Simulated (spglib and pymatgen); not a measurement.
Simulated powder pattern, Cu Kα, λ = 1.54184 Å (kinematic, ideal powder, no thermal factors, no anomalous dispersion; the 14 strongest lines at most, above 1 %, up to 2θ = 90°):

```csv
2θ (°),I/Imax (%)
26.57,8.8
32.86,88
33.20,100
43.02,15
47.41,32
54.72,8.2
59.10,33
59.32,19
65.52,29
66.13,4.3
69.69,12
79.22,14
84.96,14
88.64,5.6
```

**Question.** To which candidate does the pattern belong?
A. TlCl, Fm-3m (No. 225), a = b = c = 6.4391 Å, α = β = γ = 90.00°
B. Tb2Tl, P6₃/mmc (No. 194), a = b = 5.3968 Å, c = 6.7102 Å, α = β = 90.00°, γ = 120.00°
C. TlBr, Fm-3m (No. 225), a = b = c = 6.6841 Å, α = β = γ = 90.00°
D. TbTl3, Pm-3m (No. 221), a = b = c = 4.7221 Å, α = β = γ = 90.00°

**Answer.** B, Tb2Tl, P6₃/mmc (No. 194), a = b = 5.3968 Å, c = 6.7102 Å, α = β = 90.00°, γ = 120.00°

Other candidates: TlCl, DFT-relaxed, Materials Project mp-569639; TbTl3, DFT-relaxed, Materials Project mp-1886; TlBr, DFT-relaxed, Materials Project mp-568560.

Structure: Materials Project mp-1704, relaxed with DFT. Analysis: spglib and pymatgen, 0.01 Å.
